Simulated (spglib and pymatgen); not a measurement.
Space group Pm-3m (No. 221); a = 5.0733 Å, b = 5.0733 Å, c = 5.0733 Å, α = 90.00°, β = 90.00°, γ = 90.00°

| atom | site | symmetry | x | y | z |
|---|---|---|---|---|---|
| La | 3c | 4/mm.m | 0.0000 | 0.5000 | 0.5000 |
| Pb | 1a | m-3m | 0.0000 | 0.0000 | 0.0000 |

Q: What layers does a cut along (111) meet, and what is the surface unit cell?

A: Surface mesh 7.175 Å × 7.175 Å, angle 120.0°, area 44.58 Å². The stacking repeats (up to a lateral shift) every 2.929 Å. Layers (atoms within 0.1 Å grouped), per mesh:

```json
[
 {"layer": "1", "height (Å)": "0.00", "atoms": "La3 Pb", "gap to next (Å)": "2.93"}
]
```

The structure is the DFT-relaxed one (GGA, GGA+U or r2SCAN) of Materials Project entry mp-867883. (spglib and pymatgen; tolerance 0.01 Å.)
